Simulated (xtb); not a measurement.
Species: C₃H₄O, SMILES `C=CC=O` (charge 0, multiplicity 1).

### Question
Give a relaxed geometry from GFN2-xTB (xtb).

### Answer
One answer among several that fit: the end point of this relaxation, one of several conformers (outside a Z-matrix the atoms follow the SMILES, hydrogens last).
Z-matrix (Å, degrees):
```
C
C 1 1.3277
H 2 1.0769 1 122.25
H 2 1.0788 3 116.45 1 -179.98
H 1 1.0812 2 121.92 3 0.01
C 1 1.4646 5 115.95 2 180.00
O 6 1.2034 1 125.02 5 0.00
H 6 1.1087 7 121.20 1 180.00
```
